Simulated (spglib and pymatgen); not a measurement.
Total pair distribution g(r) of the ideal crystal, all pairs weighted alike, broadened by a Gaussian of σ = 0.08 Å:

```csv
r (Å),g(r)
2.9,0.00
3.0,0.01
3.1,0.34
3.2,3.62
3.3,8.09
3.4,3.79
3.5,0.38
3.6,0.14
3.7,1.67
3.8,4.49
3.9,2.53
4.0,0.30
4.1,0.01
4.2,0.00
4.3,0.00
4.4,0.00
4.5,0.00
4.6,0.00
4.7,0.00
4.8,0.00
4.9,0.00
5.0,0.00
5.1,0.01
5.2,0.23
5.3,2.24
5.4,4.54
5.5,1.93
5.6,0.17
5.7,0.00
5.8,0.00
5.9,0.00
6.0,0.00
```

Question: Pick the candidate that matches the pair distribution.
A. NdHg3, P6₃/mmc (No. 194), a = b = 6.7724 Å, c = 5.0096 Å, α = β = 90.00°, γ = 120.00°
B. NdCd, Pm-3m (No. 221), a = b = c = 3.8446 Å, α = β = γ = 90.00°
C. NdHg2, P6/mmm (No. 191), a = b = 4.9918 Å, c = 3.5213 Å, α = β = 90.00°, γ = 120.00°
D. NdHg, Pm-3m (No. 221), a = b = c = 3.8167 Å, α = β = γ = 90.00°

Answer: D, NdHg, Pm-3m (No. 221), a = b = c = 3.8167 Å, α = β = γ = 90.00°

Other candidates: NdHg2, DFT-relaxed, Materials Project mp-11468; NdHg3, DFT-relaxed, Materials Project mp-1186314; NdCd, DFT-relaxed, Materials Project mp-1059.

Coordinates from mp-11467 of the Materials Project (computed, not measured). Worked out with spglib and pymatgen to 0.01 Å.
